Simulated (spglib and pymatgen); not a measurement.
Space group P6₃/mmc (No. 194); a = b = 4.242 Å, c = 17.869 Å, α = β = 90.00°, γ = 120.00°

```json
[
 {"atom": "Eu", "site": "4e", "symmetry": "3m.", "x": "0.0000", "y": "0.0000", "z": "0.1290"},
 {"atom": "Zn", "site": "2c", "symmetry": "-6m2", "x": "0.3333", "y": "0.6667", "z": "0.2500"},
 {"atom": "Ge", "site": "2d", "symmetry": "-6m2", "x": "0.6667", "y": "0.3333", "z": "0.2500"},
 {"atom": "Ge", "site": "4f", "symmetry": "3m.", "x": "0.3333", "y": "0.6667", "z": "0.0246"}
]
```

List all atoms of the conventional cell.

12 atoms, in fractional coordinates:

| atom | x | y | z |
|---|---|---|---|
| Eu | 0.0000 | 0.0000 | 0.1290 |
| Eu | 0.0000 | 0.0000 | 0.3710 |
| Eu | 0.0000 | 0.0000 | 0.6290 |
| Eu | 0.0000 | 0.0000 | 0.8710 |
| Zn | 0.3333 | 0.6667 | 0.2500 |
| Zn | 0.6667 | 0.3333 | 0.7500 |
| Ge | 0.3333 | 0.6667 | 0.7500 |
| Ge | 0.6667 | 0.3333 | 0.2500 |
| Ge | 0.3333 | 0.6667 | 0.0246 |
| Ge | 0.3333 | 0.6667 | 0.4754 |
| Ge | 0.6667 | 0.3333 | 0.5246 |
| Ge | 0.6667 | 0.3333 | 0.9754 |

The structure is the DFT-relaxed one (GGA, GGA+U or r2SCAN) of Materials Project entry mp-1095470. (spglib and pymatgen; tolerance 0.01 Å.)
